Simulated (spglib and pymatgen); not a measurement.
# SmTmS₂: a form to analyse

An unreduced description of a crystal follows.

```yaml
crystal:
  lattice:
    - [-5.34243, -2.06561, 3.80422]
    - [-0.07072, -2.13704, -3.24218]
    - [-8.33581, -7.20395, 7.25639]
  atoms:
    - { symbol: S, position: [0.87625, 0.17404, 0.12571] }
    - { symbol: S, position: [0.36453, 0.66232, 0.61399] }
    - { symbol: Sm, position: [0.12039, 0.41818, 0.36985] }
    - { symbol: Tm, position: [0.62039, 0.91818, 0.86985] }
```

### Question
What is the symmetry of this crystal? Give space group, standard cell and sites.

### Answer
Trigonal, point group -3m, Pearson symbol hR4; the primitive cell holds 4 atoms. Sites, in one of the equivalent choices of origin:

Space group R-3m, hexagonal axes (No. 166); a = b = 3.884 Å, c = 19.501 Å, α = β = 90.00°, γ = 120.00°

```json
[
 {"atom": "Sm", "site": "3a", "symmetry": "-3m", "x": "0.0000", "y": "0.0000", "z": "0.0000"},
 {"atom": "Tm", "site": "3b", "symmetry": "-3m", "x": "0.0000", "y": "0.0000", "z": "0.5000"},
 {"atom": "S", "site": "6c", "symmetry": "3m", "x": "0.0000", "y": "0.0000", "z": "0.2441"}
]
```

Structure: Materials Project mp-1218978, relaxed with DFT. (spglib and pymatgen; tolerance 0.01 Å.)
